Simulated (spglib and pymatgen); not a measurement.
A powder of Ba3PrRu2O9 is hexagonal.

Simulated powder pattern, Cu Kα, λ = 1.54184 Å (kinematic, ideal powder, no thermal factors, no anomalous dispersion; the 18 strongest lines at most, above 1 %, up to 2θ = 90°):

```
2θ (°)  I/Imax (%)
------  ----------
24.66           21
29.32           74
29.70          100
38.97           17
42.22           43
45.72           16
49.75          6.8
52.47           27
52.71           20
55.48           14
57.89          5.6
61.67           18
64.19           13
69.73           13
77.58          6.4
80.06          6.3
85.20          8.0
85.39           11
```

Problem. Index the lines and give the lattice centring and cell parameters.

Solution. Centring P, a = b = 6.0160 Å, c = 15.0218 Å, α = β = 90.00°, γ = 120.00°. Lines: 24.66° (1 0 -1 3), 29.32° (1 0 -1 4), 29.70° (1 1 -2 0), 38.97° (2 0 -2 3), 42.22° (2 0 -2 4), 45.72° (1 0 -1 7), 49.75° (2 1 -3 3), 52.47° (2 1 -3 4), 52.71° (3 0 -3 0), 55.48° (2 0 -2 7), 57.89° (1 1 -2 8), 61.67° (2 2 -4 0), 64.19° (2 1 -3 7), 69.73° (3 1 -4 4), 77.58° (4 0 -4 4), 80.06° (3 1 -4 7), 85.20° (3 2 -5 4), 85.39° (4 1 -5 0). The structure behind the pattern has space group P6₃/mmc (No. 194); the lines alone need not fix it.

The structure is the DFT-relaxed one (GGA, GGA+U or r2SCAN) of Materials Project entry mp-16821. Analysis: spglib and pymatgen, 0.01 Å.
